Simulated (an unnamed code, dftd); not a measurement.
Species: CH$_{4}$O$_{2}$Si, charge 0, singlet. CH4O2Si (SMILES O=C(O)[SiH3]).
B3LYP-D3(BJ)/def2-TZVP minimum from the unnamed code:
```
C
O 1 1.2038
O 1 1.3569 2 122.38
H 3 0.9740 1 107.60 2 -0.03
Si 1 1.9270 2 125.28 3 -179.93
H 5 1.4740 1 107.24 2 -0.69
H 5 1.4781 6 111.17 1 118.65
H 5 1.4782 6 111.15 7 122.84
```

Quantity: atomisation energy (electronic, to ground-state atoms), in kcal/mol. Radicals and triplets start from unrestricted determinants; spin-orbit coupling is neglected. CBS(X,Y): correlation extrapolated as X^-3, Hartree-Fock from the larger set. A bracket is a step between two methods taken in the basis named. The functionals are non-relativistic, so their misses hold any scalar relativity. Double hybrids freeze cores in their MP2 part. '+ core + X2C': CCSD(T) terms for core correlation (cc-pwCVTZ, 1s frozen past Ne) and scalar relativity (cc-pVTZ-DK). Where a partner has so few electrons that a lower coupled-cluster level is exact, that level stands in.

Compared with CCSD(T)/CBS(cc-pV(T+d)Z,cc-pV(Q+d)Z) + [CCSDT(Q) - CCSD(T)]/cc-pV(D+d)Z + core + X2C (unnamed code).

Task: Rank these levels by how close they come to it, closest first: PBE0/def2-TZVPD (unnamed code); B2PLYP-D4/def2-TZVPD (unnamed code + dftd4); CAM-B3LYP-D4/def2-TZVPD (unnamed code + dftd4); B2GP-PLYP-D4/def2-TZVPD (unnamed code + dftd4).

Result: CAM-B3LYP-D4/def2-TZVPD (709.4 kcal/mol, difference 0.3), PBE0/def2-TZVPD (700.3 kcal/mol, difference -8.8), B2PLYP-D4/def2-TZVPD (699.9 kcal/mol, difference -9.2), B2GP-PLYP-D4/def2-TZVPD (696.2 kcal/mol, difference -12.9)
